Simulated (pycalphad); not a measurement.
An equivalent pycalphad script:

```python
from pycalphad import Database, equilibrium, calculate, variables as v
import numpy as np
db = Database('COST507.tdb')
comps = ['W', 'AL', 'VA']
phases = ['AL12W', 'AL2W', 'AL4W', 'AL5W', 'AL77W23', 'AL7W3', 'BCC_A2', 'FCC_A1', 'LIQUID']
eq = equilibrium(db, comps, phases, {v.X('AL'): 0.0858, v.T: np.arange(3050, 499, -100), v.P: 101325, v.N: 1}, output=['HM', 'SM'])
```

All values are pycalphad results on the COST 507 light-alloy database (1999) (1 atm), not direct measurements. No gas phase is included, though pure Al would boil below 2777 °C. The data set is of 1999 and partly superseded. Phase fractions are per mole of atoms. Kinetics are ignored, which matters at the lower temperatures.

Results at three of the temperatures:

```
T = 3050.00 K, P = 101325 Pa, N = 1 mol of atoms
G = -219628 J/mol, H = 86583 J/mol, S = 100.40 J/(mol K)  (SER reference)
chemical potentials (J/mol): W -217402, Al -243339
phase             fraction       x(W)      x(Al)
BCC_A2              0.9211     0.9546     0.0454
LIQUID              0.0789     0.4426     0.5574
```

```
T = 1850.00 K, P = 101325 Pa, N = 1 mol of atoms
G = -109659 J/mol, H = 42655 J/mol, S = 82.33 J/(mol K)  (SER reference)
chemical potentials (J/mol): W -108775, Al -119083
phase             fraction       x(W)      x(Al)
BCC_A2              1.0000     0.9142     0.0858
```

```
T = 1350.00 K, P = 101325 Pa, N = 1 mol of atoms
G = -70750 J/mol, H = 27700 J/mol, S = 72.93 J/(mol K)  (SER reference)
chemical potentials (J/mol): W -70039, Al -78333
phase             fraction       x(W)      x(Al)
BCC_A2              1.0000     0.9142     0.0858
```

Changes of the phase set, refined by bisection:

```tsv
T (°C)	phases above	phases below
1778.9	bcc + liquid	bcc
795.0	bcc	AL4W + bcc
```

Database names, with the compositions (at.%) that they take in these runs: AL4W: Al 80 W 20. BCC_A2 is bcc.
